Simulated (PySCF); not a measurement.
B3LYP has the VWN-RPA correlation part, as in Gaussian. 

Cartesian coordinates (Å):
SMILES: BC=[SiH2]
```xyz
8

B     -1.3578    -0.3161     0.1520
C      0.0309    -0.5837    -0.3821
Si     1.2578     0.5459     0.0270
H     -2.2770    -1.0383    -0.0955
H     -1.5582     0.6431     0.8414
H      0.2603    -1.4407    -1.0062
H      2.6702     0.4722    -0.4085
H      0.9738     1.7176     0.8719
```
Charge 0, multiplicity 1.

**Question.** What is the computed dipole moment, total energy, HOMO–LUMO gap, LUMO and HOMO (B3LYP-D3(BJ)/def2-TZVP (PySCF))?

**Answer.** 
| Item | Result |
|---|---|
| dipole moment | 2.74 D |
| total energy | -355.4633 Ha |
| HOMO–LUMO gap | 4.67 eV |
| LUMO | -2.52 eV |
| HOMO | -7.20 eV |
